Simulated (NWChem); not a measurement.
Isomers of CH6FNSi, each optimised at B3LYP/6-31G* with NWChem, gas phase unless a solvent is named. Flexible species stand in one conformer each, which need not be the lowest. Pople sets run with spherical d functions. Relative energies count from the lowest isomer at each level and are electronic, without zero-point energy, on those geometries.

A: CN[SiH2]F
B: F[SiH2]CN
C: N[SiH2]CF
D: F[SiH](N)C

### Question
Which isomer is lowest, and do the levels agree? Levels: B3LYP/6-31G*; PBE/def2-TZVP; B3LYP/def2-TZVP; LDA (Slater exchange, VWN5)/def2-TZVP; BLYP/def2-TZVP; M06-2X/def2-TZVP; PBE0/def2-TZVP.

### Answer
All put D lowest.
| quantity | A | B | C | D |
|---|---|---|---|---|
| relative energy, B3LYP/6-31G* (kcal/mol) | 16.7 | 37.5 | 63.6 | 0.0 |
| relative energy, PBE/def2-TZVP (kcal/mol) | 20.5 | 38.7 | 62.8 | 0.0 |
| relative energy, B3LYP/def2-TZVP (kcal/mol) | 19.9 | 40.5 | 64.4 | 0.0 |
| relative energy, LDA (Slater exchange, VWN5)/def2-TZVP (kcal/mol) | 20.6 | 39.7 | 64.3 | 0.0 |
| relative energy, BLYP/def2-TZVP (kcal/mol) | 19.5 | 39.2 | 62.8 | 0.0 |
| relative energy, M06-2X/def2-TZVP (kcal/mol) | 20.5 | 42.3 | 66.8 | 0.0 |
| relative energy, PBE0/def2-TZVP (kcal/mol) | 20.9 | 40.2 | 64.5 | 0.0 |
